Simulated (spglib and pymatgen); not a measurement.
```cif
data_Pt16Ti2
_chemical_formula_sum 'Ti2 Pt16'
_space_group_name_H-M_alt 'I4/mmm'
_space_group_IT_number 139
_space_group_name_Hall '-I 4 2'
_cell_length_a 8.35995
_cell_length_b 8.35995
_cell_length_c 3.91232
_cell_angle_alpha 90.000
_cell_angle_beta 90.000
_cell_angle_gamma 90.000
loop_
_atom_site_label
_atom_site_type_symbol
_atom_site_symmetry_multiplicity
_atom_site_Wyckoff_symbol
_atom_site_fract_x
_atom_site_fract_y
_atom_site_fract_z
_atom_site_occupancy
Ti1 Ti 2 a 0.00000 0.00000 0.00000 1
Pt1 Pt 8 h 0.33815 0.33815 0.00000 1
Pt2 Pt 8 i 0.00000 0.32928 0.00000 1
```

**Question.** Describe the stacking of atomic layers parallel to (110) and the surface mesh of an ideal cut.

**Answer.** Surface mesh 3.912 Å × 6.227 Å, angle 108.3°, area 23.13 Å². The stacking repeats (up to a lateral shift) every 5.911 Å. Layers (atoms within 0.1 Å grouped), per mesh:

```tsv
layer	height (Å)	atoms	gap to next (Å)
1	0.01	Pt3	1.94
2	1.95	Pt2 Ti	1.94
3	3.88	Pt3	2.04
```

Coordinates from mp-30852 of the Materials Project (computed, not measured). Worked out with spglib and pymatgen to 0.01 Å.
